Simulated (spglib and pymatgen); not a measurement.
Pr₂TeO₆: a form to analyse

Input:

```xyz
36
Lattice="5.4771 0.0000 0.0000 0.0000 9.3959 0.0000 0.0000 0.0000 10.2707" Properties=species:S:1:pos:R:3 pbc="T T T"
Pr     0.1758     2.0417     1.4194
Pr     2.5627     7.3542     6.5548
Pr     2.9144     2.6562     8.8513
Pr     5.3013     6.7397     3.7160
Pr     0.1479     0.9837     5.5606
Pr     2.5907     8.4121     0.4252
Pr     2.8864     3.7142     4.7102
Pr     5.3292     5.6817     9.8455
Te     2.9724     0.0413     3.6728
Te     5.2432     9.3545     8.8082
Te     0.2339     4.6566     6.5979
Te     2.5047     4.7393     1.4626
O      2.3776     1.3850     4.9135
O      0.3609     8.0109    10.0489
O      5.1162     3.3130     5.3572
O      3.0995     6.0829     0.2218
O      3.9298     3.6550     0.6779
O      4.2858     5.7409     5.8132
O      1.1913     1.0429     9.5929
O      1.5473     8.3529     4.4575
O      1.3797     3.8937     0.1017
O      1.3589     5.5022     5.2371
O      4.1182     0.8043    10.1691
O      4.0974     8.5916     5.0337
O      1.0686     5.9899     1.8035
O      1.6700     3.4060     6.9389
O      3.8071     8.1040     8.4672
O      4.4085     1.2919     3.3318
O      1.8387     0.5130     2.2205
O      0.8999     8.8829     7.3559
O      4.5772     4.1849     8.0502
O      3.6385     5.2110     2.9148
O      1.7603     3.4286     2.6314
O      0.9782     5.9673     7.7667
O      4.4989     1.2694     7.6394
O      3.7168     8.1265     2.5040
```

**Question.** Reduce this cell to its standard setting and name the space group.

**Answer.** Orthorhombic, point group 222, Pearson symbol oP36; the primitive cell holds 36 atoms. Sites, in one of the equivalent choices of origin:

Space group P2₁2₁2₁ (No. 19); a = 5.477 Å, b = 9.396 Å, c = 10.271 Å, α = 90.00°, β = 90.00°, γ = 90.00°

```json
[
 {"atom": "Pr", "site": "4a", "symmetry": "1", "x": "0.0321", "y": "0.2173", "z": "0.1382"},
 {"atom": "Pr", "site": "4a", "symmetry": "1", "x": "0.0270", "y": "0.1047", "z": "0.5414"},
 {"atom": "Te", "site": "4a", "symmetry": "1", "x": "0.5427", "y": "0.0044", "z": "0.3576"},
 {"atom": "O", "site": "4a", "symmetry": "1", "x": "0.4341", "y": "0.1474", "z": "0.4784"},
 {"atom": "O", "site": "4a", "symmetry": "1", "x": "0.7175", "y": "0.3890", "z": "0.0660"},
 {"atom": "O", "site": "4a", "symmetry": "1", "x": "0.2519", "y": "0.4144", "z": "0.0099"},
 {"atom": "O", "site": "4a", "symmetry": "1", "x": "0.1951", "y": "0.6375", "z": "0.1756"},
 {"atom": "O", "site": "4a", "symmetry": "1", "x": "0.3357", "y": "0.0546", "z": "0.2162"},
 {"atom": "O", "site": "4a", "symmetry": "1", "x": "0.3214", "y": "0.3649", "z": "0.2562"}
]
```

The structure is the DFT-relaxed one (GGA, GGA+U or r2SCAN) of Materials Project entry mp-1209377. By spglib and pymatgen, symprec 0.01 Å.
